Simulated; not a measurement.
# A failed many-body run on SnO2 (Cassiterite)

Aim: the lowest exciton of SnO2 (Cassiterite). The first input has a fault.

Calculated with an electronic-structure code; Bethe-Salpeter equation with static RPA screening on PBE, plane waves, PAW.

## 1. The structure

It takes space group P4_2/mnm (No. 136, tetragonal). Conventional cell: a = 4.738 Å, b = 4.738 Å, c = 3.187 Å, α = 90.00°, β = 90.00°, γ = 90.00°. Nearest to Sn lie 6 O at 2.05 to 2.06 Å. Nearest to O lie 3 Sn at 2.05 to 2.06 Å. Farther neighbours and most contacts between anions are not listed.

The cell and positions come from the Crystallography Open Database and are kept as given unless a step says otherwise. The default PAW set here is soft_1. Its files were made with PBE.

## 2. First try

Input file input.yaml:

```yaml
crystal:
  lattice:
    - [4.738, 0.0, 0.0]
    - [0.0, 4.738, 0.0]
    - [0.0, 0.0, 3.1865]
  atoms:
    - { symbol: Sn, position: [0.0, 0.0, 0.0] }
    - { symbol: Sn, position: [0.5, 0.5, 0.5] }
    - { symbol: O, position: [0.3071, 0.3071, 0.0] }
    - { symbol: O, position: [0.1929, 0.8071, 0.5] }
    - { symbol: O, position: [0.6929, 0.6929, 0.0] }
    - { symbol: O, position: [0.8071, 0.1929, 0.5] }
kpoints:
  mp_grid: { grid: [4, 4, 4] }
hamiltonian:
  xc: pbe
  pseudopotentials: { kind: paw, paw: { folder: "./paw" } }
scf:
  occupations: { method: fixed }
gw:
  n_empty_bands: 75
  ecut_chi: 60
  qp_bands: [v2, c2]
  qp_kpoints: band_edges
  screening: { model: contour_deformation }
  q_mesh: [1, 1, 1]
  bse: { transition_bands: [v2, c2] }
```

Launch:

```console
dft run input.yaml --threads 3 --pin off --max-ram 92160MiB --backend cpu --events-out ev --progress --plain --runs-dir out
```

Numbers of over 12 decimals in the logs are rounded to 6 here.

The log of the run:

```text
Error: inconsistent input (gw.bse, gw.q_mesh): the BSE direct kernel pairs every (k, k′) transition, so its q = k − k′ transfer set is the full k-mesh — a coarser gw.q_mesh cannot host it; drop q_mesh (the screening then runs on the k-mesh) or drop the bse: block
```

Elapsed: 0.04 s, on 3 threads of AMD EPYC 7R13 (Zen 3), shared host; peak memory 0.039 GiB.

Q: What is the fault?

The run ended with an error.

The program's message: “Error: inconsistent input (gw.bse, gw.q_mesh): the BSE direct kernel pairs every (k, k′) transition, so its q = k − k′ transfer set is the full k-mesh — a coarser gw.q_mesh cannot host it; drop q_mesh …”

The fault: q mesh beside excitons. The electron-hole kernel needs every transfer of the k mesh.

## 3. A better input

Optical absorption needs the electron-hole interaction, solved here in a basis of vertical transitions on the mesh. The screening is rebuilt for this mesh, statically, with 116 empty bands and 150 eV, which need not match the G0W0 run that gave the shift.

input.yaml, the sections that differ from step 2:

```yaml
kpoints:
  mp_grid: { grid: [4, 4, 6] }
gw:
  n_empty_bands: 116
  ecut_chi: 150
  qp_bands: [v1, c1]
  qp_kpoints: []
  bse:
    transition_bands: [v11, c2]
    qp_source: scissors
    spin: both
    broadening: 0.15
    e_max: 9
    de: 0.1
    n_excitons: 12
    scissors: 1.561
# crystal, hamiltonian, scf: as in step 2
```

Launch:

```console
dft run input.yaml --threads 3 --pin off --max-ram 92160MiB --backend cuda --events-out ev --progress --plain --runs-dir out --devices 1 --max-vram 13GiB
```

The log of the run:

```text
GPUs: using 1 of 1 available (devices: 1).
[...]
device memory: the entry about to start is reckoned to put 0.9 GiB on a device that reports 51.4 GiB free (of which the cap on the GPU budget leaves the run 13.0 GiB)
GPU FFT provider: cuFFT
GPU libraries: cuBLAS 13.8.2, cuFFT 12.4.0, cuSOLVER 12.3.4
Crystal: 6 atoms, lattice volume = 71.533 Å³
Basis set: ecut = 420 eV, 1411 PW (Γ)
Bands: 32, of which v1, the nominal top of the filled ones, is band 26 counted from 1 (25 counted from 0)
Symmetry: 16 space group operations
[...]
k-points: 24 of 96
[...]
GPU buffer pool allocated for 24576 grid points (all kernels)
GPU transforms: local potential and band sums: pruned to the plane-wave sphere, on 32×32×24
[...]
SCF iter   1: F=—  HF=-14318.860415 eV  |F-HF|=—  |Δ(HF+E_count)|=         —  Δρ=8.12e-2  dr2=3.76e0  ethr=3.10e-3  ⟨swp⟩=4.0  Hψ=2975  notcnv=0  defer=94
[...]
no quasiparticle row is asked (gw.qp_kpoints: []): no self-energy is formed
--- BSE, the full Hamiltonian: transition bands 16..28 (1-based), QP source scissors Δ = 1.5610 eV, η = 0.1500 eV ---
  direct gap over the transition bands E_g = 2.8442 eV
  independent-particle ε₂ (isotropic): the first peak in photon energy that reaches 0.5 of the largest value on the photon grid stands at 7.5000 eV
  singlet: D = 2206 transitions (at most N_k N_v N_c = 96·12·2), matrices of 4.89 MB by symmetry, their asymmetry as assembled 5.80e-18
    solver: dense (2206 poles)
    ε₂ (isotropic): the first peak in photon energy that reaches 0.5 of the largest value on the photon grid stands at 3.2000 eV
    lowest excitons Ω (binding E_g − Ω): Ω1 = 2.4163 eV (0.4279 eV) Ω2 = 3.1862 eV (-0.3420 eV) Ω3 = 3.1862 eV (-0.3420 eV)
  triplet (exchange-off; dark — its exciton energies are the physical product): D = 2206 transitions (at most N_k N_v N_c = 96·12·2), matrices of 4.89 MB by symmetry, their asymmetry as assembled 5.83e-18
    solver: dense (2206 poles)
[...]
[key lines of the parts left out:]
SCF converged after 8 iterations
Free energy (F): -14318.020851 eV
Fermi energy:    9.564227 eV
```

Run time: 35 s. Hardware: 1 × NVIDIA H100 80GB HBM3 (shared by 6 runs) with 3 threads; peak memory 1.4 GiB.

Reading the cycles: dr2 is the Hartree energy of the density residual (eV), the measure of convergence; HF is the Harris–Foulkes estimate of the energy, which meets the free energy F at convergence.

Numbers from this step:

| Item | Value |
| --- | --- |
| RPA ε∞ on this mesh (eigenvalues) | 4.328, 4.328, 4.552 |
| lowest singlet exciton | 2.416 eV |
| binding of the lowest state below the direct gap | 0.4279 eV |
| first strong exciton (over a fiftieth of the strongest listed) | 3.186 eV |
| direct gap of the transition levels | 2.844 eV |
| transitions in the window | 2206 |
| lowest triplet exciton | 2.401 eV |
| triplet binding | 0.4432 eV |

The binding is 0.88 times the screened Coulomb term of one mesh cell (0.49 eV), so it is not shown settled.

The lowest singlet stands at 2.416 eV, 0.428 eV under the least direct gap on its mesh.

## 4. Outcome

```yaml
first_try: refused after 0.04 s
better_run: lowest singlet 2.42 eV (4×4×6 mesh, bands v11 to c2, scissors 1.561 eV, screening to 150 eV, broadening 0.15 eV)
```

In words: Without the fault the step runs. The lowest singlet lies at 2.416 eV, 0.428 eV below the direct gap of 2.844 eV; it is dark (under 2 % of the strongest listed), and the first strong state is at 3.186 eV, above the gap. The many-body steps are scalar-relativistic: spin-orbit coupling is not in them.

[Paths, hosts, dates, memory and timing lines, banners, echoed tables and standing remarks are left out of the program output.]

[Logs are printed without paths, hosts, clocks, repeated set-up lines and the standing remarks that a program may print on its own settings, such as how far it seeks lower states.]

[Runs of the session that timed out or met a known fault of the program may be left out.]

[Cells called generated may have been cut or substituted from an entry of the Crystallography Open Database or the Materials Project.]

[Hosts, paths, dates, database ids (printed as entryN), source tags and the programs' standing remarks are cut or masked in the printed files.]
